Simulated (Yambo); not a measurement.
Material: K2HgO2 (space group I4/mmm, No. 139); a = b = c = 7.526 Å, α = β = 149.92°, γ = 43.06° (5 atoms in the cell). The geometry is that of Materials Project entry mp-5860, symmetrised and not relaxed again.

With PBEsol (pw.x of Quantum ESPRESSO, ONCV potentials, without SOC), the gap between the mesh's edge points (Γ → Γ) is 2.140 eV.

**Question.** By how much does one-shot G0W0 (Yambo; 4×4×4 Γ-centred k mesh, bands 5 to 121 and a 6 Ry block in the screening, 121 bands in G with the Bruneval-Gonze terminator, plasmon pole fitted at 27.2 eV) open this gap, and what gap results?

**Answer.** The correction is 1.962 eV, giving 4.102 eV, 1.9 times the PBEsol value. Among the k points computed, the smallest G0W0 gap is 3.82 eV, Γ → N. Nearest settings tried, and what they do to the gap: 97 bands in W, 97 bands in G: +12 meV; 3 Ry block (63 vectors against 175): +67 meV; 2×2×2 mesh: -34 meV. So the settings aren't converged at that level. Without spin-orbit coupling, band edges of such heavy elements can be off by tenths of an eV.
